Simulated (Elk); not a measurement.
Band structure of LaP₂Ru₂ (P1, 5 atoms in the cell).

```
La(PRu)2
1.0
   -2.01272     2.01272     5.47562
    2.01272    -2.01272     5.47562
    2.01272     2.01272    -5.47562
La P Ru
1 2 2
Direct
  0.99321   0.00445   0.01800
  0.64840   0.64860   0.99194
  0.35913   0.35670   0.00178
  0.74531   0.24345   0.49516
  0.25395   0.74680   0.49312
```

Computed with PBEsol, all-electron FP-LAPW, Elk's shipped species files, default APW+lo basis run with Elk 10.2.4.

Settings: xctype = 22; rgkmax = 7; stype = 3; swidth = 0.00183747 Ha; ngridk = 4 4 6; rmtscf = 0.83.

The starting cell comes from a database of computed structures (which also holds hypothetical and non-ambient phases and stackings), without a prior relaxation at this level. Its atoms were displaced at random from the sites of space group no. 139. Spin polarisation is off. Values depend on the basis (sphere radii, cutoffs, local orbitals), which need not be converged.

Levels in eV from the Fermi level, bands 24 to 31:
```csv
point,24,25,26,27,28,29,30,31
Γ,-0.88,-0.81,-0.72,-0.48,1.09,2.51,2.61,2.80
X,-1.80,-1.28,-1.13,-0.81,-0.68,1.31,1.32,4.06
Y,-1.97,-1.21,-0.98,-0.76,-0.61,1.32,1.35,3.83
S,-2.31,-2.10,-0.42,0.45,0.78,1.67,2.22,2.33
Z,-0.69,-0.06,-0.05,0.99,1.10,1.40,3.01,3.29
S1,-2.31,-2.10,-0.42,0.45,0.78,1.67,2.22,2.33
N,-2.45,-1.68,-1.47,0.51,0.91,1.75,2.52,2.71
P,-1.31,-1.27,-1.20,-1.12,-0.78,1.32,1.32,4.32
Y1,-1.96,-1.22,-0.97,-0.75,-0.62,1.31,1.35,3.84
```

Bands cross the Fermi level along this path, so the cell is metallic at this level.
